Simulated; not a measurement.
Species: tetrabromogermane, GeBr4 (charge 0, singlet). 
Coordinates optimised at B3LYP-D3(BJ)/def2-TZVP:
SMILES: [Br][Ge]([Br])([Br])[Br]
```xyz
5

Br     1.9849    -0.8337     0.8123
Ge     0.0000     0.0000     0.0000
Br    -1.0976    -1.6439    -1.1781
Br    -1.3160     0.6943     1.7553
Br     0.4286     1.7834    -1.3896
```
Charge 0, spin multiplicity 1.

Parts of the frozen-core correlation energy in STO-3G (hartree). Frozen orbitals: 70; correlated occupied orbitals by spin: 16 and 16; virtual: 4 and 4. No spin-orbit coupling. Non-relativistic.

```
term                              value
-------------------------  ------------
reference (HF)             -12230.64351
MP2 opposite-spin                   [?]
MP2 same-spin                  -0.00732
CCSD correlation                    [?]
(T)                                 [?]
FCI minus CCSD(T)              -0.00046
T1 diagnostic                     0.006
largest doubles amplitude         0.043
```

Question: What belongs in the gaps?

Answer: 
- MP2 opposite-spin, value: -0.04030
- CCSD correlation, value: -0.06017
- (T), value: -0.00161
